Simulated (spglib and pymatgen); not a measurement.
Space group P2₁/c (No. 14); a = 10.336 Å, b = 6.741 Å, c = 13.819 Å, α = γ = 90.00°, β = 97.67°

| atom | site | symmetry | x | y | z |
|---|---|---|---|---|---|
| Rb | 4e | 1 | 0.2780 | 0.6597 | 0.1919 |
| Sn | 4e | 1 | 0.2149 | 0.1831 | 0.4244 |
| Hg | 4e | 1 | 0.0021 | 0.2039 | 0.1203 |
| Hg | 2b | -1 | 0.5000 | 0.5000 | 0.5000 |
| S | 4e | 1 | 0.7754 | 0.3232 | 0.0747 |
| S | 4e | 1 | 0.4188 | 0.2950 | 0.3658 |
| S | 4e | 1 | 0.2338 | 0.1959 | 0.0914 |
| S | 4e | 1 | 0.0316 | 0.3189 | 0.3226 |

**Question.** List all atoms of the conventional cell.

**Answer.** 30 atoms, in fractional coordinates:

```json
[
 {"atom": "Rb", "x": "0.2780", "y": "0.6597", "z": "0.1919"},
 {"atom": "Rb", "x": "0.2780", "y": "0.8403", "z": "0.6919"},
 {"atom": "Rb", "x": "0.7220", "y": "0.1597", "z": "0.3081"},
 {"atom": "Rb", "x": "0.7220", "y": "0.3403", "z": "0.8081"},
 {"atom": "Sn", "x": "0.2149", "y": "0.1831", "z": "0.4244"},
 {"atom": "Sn", "x": "0.2149", "y": "0.3169", "z": "0.9244"},
 {"atom": "Sn", "x": "0.7851", "y": "0.6831", "z": "0.0756"},
 {"atom": "Sn", "x": "0.7851", "y": "0.8169", "z": "0.5756"},
 {"atom": "Hg", "x": "0.0021", "y": "0.2039", "z": "0.1203"},
 {"atom": "Hg", "x": "0.0021", "y": "0.2961", "z": "0.6203"},
 {"atom": "Hg", "x": "0.9979", "y": "0.7039", "z": "0.3797"},
 {"atom": "Hg", "x": "0.9979", "y": "0.7961", "z": "0.8797"},
 {"atom": "Hg", "x": "0.5000", "y": "0.0000", "z": "0.0000"},
 {"atom": "Hg", "x": "0.5000", "y": "0.5000", "z": "0.5000"},
 {"atom": "S", "x": "0.2246", "y": "0.6768", "z": "0.9253"},
 {"atom": "S", "x": "0.2246", "y": "0.8232", "z": "0.4253"},
 {"atom": "S", "x": "0.7754", "y": "0.1768", "z": "0.5747"},
 {"atom": "S", "x": "0.7754", "y": "0.3232", "z": "0.0747"},
 {"atom": "S", "x": "0.4188", "y": "0.2050", "z": "0.8658"},
 {"atom": "S", "x": "0.4188", "y": "0.2950", "z": "0.3658"},
 {"atom": "S", "x": "0.5812", "y": "0.7050", "z": "0.6342"},
 {"atom": "S", "x": "0.5812", "y": "0.7950", "z": "0.1342"},
 {"atom": "S", "x": "0.2338", "y": "0.1959", "z": "0.0914"},
 {"atom": "S", "x": "0.2338", "y": "0.3041", "z": "0.5914"},
 {"atom": "S", "x": "0.7662", "y": "0.6959", "z": "0.4086"},
 {"atom": "S", "x": "0.7662", "y": "0.8041", "z": "0.9086"},
 {"atom": "S", "x": "0.0316", "y": "0.1811", "z": "0.8226"},
 {"atom": "S", "x": "0.0316", "y": "0.3189", "z": "0.3226"},
 {"atom": "S", "x": "0.9684", "y": "0.6811", "z": "0.6774"},
 {"atom": "S", "x": "0.9684", "y": "0.8189", "z": "0.1774"}
]
```

Coordinates from mp-561434 of the Materials Project (computed, not measured). Analysis: spglib and pymatgen, 0.01 Å.
